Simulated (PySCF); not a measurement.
Gas-phase reaction: 2 SbH₃ + 3 C₄H₆ (butadiene) ⇌ 2 Sb(CH₃)₃ + 6 CH

Method: PySCF energies plus ideal-gas RRHO corrections (1 bar). † marks an energy on the PBE0/def2-TZVP geometry and frequencies. Open shells (unrestricted): CH (multiplicity 2); the rest are closed-shell singlets. Spin-orbit splitting is ignored; it lowers the true energy and changes the entropy of CH. B3LYP is the form with VWN-RPA correlation. Sb: scalar-relativistic def2 core potential, no spin-orbit coupling. Warning, spin contamination: CH (B3LYP/def2-TZVP†, PBE/def2-TZVP†, LDA/def2-TZVP†, ωB97X-V/def2-TZVP†).

B3LYP/def2-TZVP† gives ΔH°(298 K) = 3029 kJ.

Task: What do LDA/def2-TZVP†, ωB97X-V/def2-TZVP†, PBE/def2-TZVP† give?

Result: LDA/def2-TZVP†: 3617 kJ; ωB97X-V/def2-TZVP†: 2994 kJ; PBE/def2-TZVP†: 3194 kJ. For scale, ΔH°(298 K) is 3029 kJ at this level, 3019 kJ at ωB97M-V/def2-TZVP†, and runs from 2994 to 3626 kJ over the 12 levels computed.
